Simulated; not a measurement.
## Functionals side by side, with their cost (level): SrCaVInO6 (P1, 10 atoms in the cell)

Cell: a = 5.6697 Å, b = 5.6697 Å, c = 5.6697 Å, α = 60.00°, β = 60.00°, γ = 60.00°.

Program: an electronic-structure code, default PAW files made with PBE; each row names its functional.

Base settings: basis.ecutwfc = 420 eV; kpoints.mp_grid.grid = 3 3 3; hamiltonian.xc = pbe0; hamiltonian.pseudopotentials = {kind: paw} (the program's default PAW files); scf.occupations.method = fixed.

Differences are taken from PBE0, a reference of convenience: it is no measurement, and no ranking of the functionals follows.

Core times come from one kind of shared machine and are given to one figure; runs under 30 s give none.

The starting cell comes from a database of computed structures (which also holds hypothetical and non-ambient phases and stackings), without a prior relaxation at this level. Its atoms were displaced at random from the sites of space group no. 216. In the base run, with a pressure of about -8 GPa the cell is away from its equilibrium volume at this level. The program's pressure includes its estimate of the finite-basis (Pulay) stress. Another mesh or the band path of this cell gives a smaller gap, so this value is not converged in the mesh.

```tsv
level	gap on the mesh less reference (eV)	pressure less reference (GPa)	largest difference in the force on any atom (eV/Å)	core time / reference (rough)
PBEsol	-2.154	0.94	0.369	–
HSE06	-0.754	0.13	0.011	1
PBE0	0.000	0.00	0.000	1
```

PBEsol ran in under 30 s, against roughly 100 s for PBE0.

Keys are those of the program.
